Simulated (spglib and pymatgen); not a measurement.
Space group P6₃mc (No. 186); a = 3.484 Å, b = 3.484 Å, c = 11.395 Å, α = 90.00°, β = 90.00°, γ = 120.00°

```csv
atom,site,symmetry,x,y,z
Na,2b,3m.,0.3333,0.6667,0.3939
Tl,2b,3m.,0.3333,0.6667,0.1157
O,2a,3m.,0.0000,0.0000,0.4904
```

### Question
How many optical modes are there at Γ, of which symmetry, and which show in IR and Raman spectra?

### Answer
Point group 6mm, 6 atoms in the primitive cell, 18 modes. Γ = 3A1 + 3B1 + 3E1 + 3E2. Acoustic: A1 + E1. IR active: 2A1 + 2E1. Raman active: 2A1 + 2E1 + 3E2. Silent: 3B1. (Labels as in phonopy's character tables, standard setting.)

### Question
State what symmetry allows for the dielectric, piezoelectric and elastic tensors.

### Answer
* **Point group**: 6mm
* **Centre of inversion**: no
* **Chiral (Sohncke) group**: no
* **Spontaneous polarisation**: allowed, components z
* **Dielectric tensor**: 2 independent; non-zero ε11, ε22, ε33
* **Piezoelectric tensor**: 3 independent; non-zero d15, d24, d31, d32, d33
* **Elastic tensor**: 5 independent; non-zero C11, C12, C13, C22, C23, C33, C44, C55, C66

(Cartesian frame: a along x, b in the xy plane; Voigt indices.)

Coordinates from mp-1220867 of the Materials Project (computed, not measured). (spglib and pymatgen; tolerance 0.01 Å.)
